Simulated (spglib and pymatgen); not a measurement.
Space group C2/c (No. 15); a = 8.282 Å, b = 4.969 Å, c = 6.076 Å, α = γ = 90.00°, β = 113.75°

| atom | site | symmetry | x | y | z |
|---|---|---|---|---|---|
| Li | 8f | 1 | 0.3036 | 0.0534 | 0.1626 |
| C | 4e | 2 | 0.0000 | 0.0662 | 0.2500 |
| O | 4e | 2 | 0.0000 | 0.3232 | 0.2500 |
| O | 8f | 1 | 0.3525 | 0.4350 | 0.1858 |

Q: Which reflections appear in the electron diffraction pattern down [100]?

A: one of each Friedel pair, out to 0.97 1/Å (kinematic intensities, thin crystal, no double diffraction; above 0.5 % of the strongest):

```tsv
hkl	g (1/Å)	d (Å)	I (%)
002	0.360	2.781	100
020	0.402	2.485	29
021	0.441	2.268	3.9
0 2 -1	0.441	2.268	3.9
022	0.540	1.853	5.8
0 2 -2	0.540	1.853	5.8
023	0.673	1.486	1.2
0 2 -3	0.673	1.486	1.2
004	0.719	1.390	3.6
043	0.969	1.032	0.9
0 4 -3	0.969	1.032	0.9
```

The structure is the DFT-relaxed one (GGA, GGA+U or r2SCAN) of Materials Project entry mp-3054. By spglib and pymatgen, symprec 0.01 Å.
